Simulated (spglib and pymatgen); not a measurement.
Space group P4/mmm (No. 123); a = b = 4.645 Å, c = 11.961 Å, α = β = γ = 90.00°

```
atom  site  symmetry       x       y       z
----  ----  --------  ------  ------  ------
Ho      2g       4mm  0.0000  0.0000  0.3058
In      4i      2mm.  0.0000  0.5000  0.1198
In      2e      mmm.  0.0000  0.5000  0.5000
In      2h       4mm  0.5000  0.5000  0.3040
Co      1a     4/mmm  0.0000  0.0000  0.0000
```

Question: Which lines does a powder of this crystal give with Fe Kα radiation (λ = 1.93735 Å)?

Answer: Simulated powder pattern, Fe Kα, λ = 1.93735 Å (kinematic, ideal powder, no thermal factors, no anomalous dispersion; the 30 strongest lines at most, above 1 %, up to 2θ = 90°):

```csv
2θ (°),I/Imax (%),hkl
18.64,1.9,(002)
24.08,4.9,(100)
35.62,8.9,(111)
37.35,3.1,(103)
39.33,50,(112)
44.93,100,(113)
47.77,22,(005)
49.31,58,(200)
51.97,9.0,(114)
55.60,1.2,(210)
58.15,2.3,(006)
63.45,1.5,(213)
69.07,1.3,(007)
71.09,28,(205)
72.30,19,(220)
79.44,3.1,(117)
79.64,3.9,(206)
83.29,1.8,(311)
85.55,12,(312)
89.31,31,(313)
89.47,2.7,(207)
```

The structure is the DFT-relaxed one (GGA, GGA+U or r2SCAN) of Materials Project entry mp-1095593. Worked out with spglib and pymatgen to 0.01 Å.
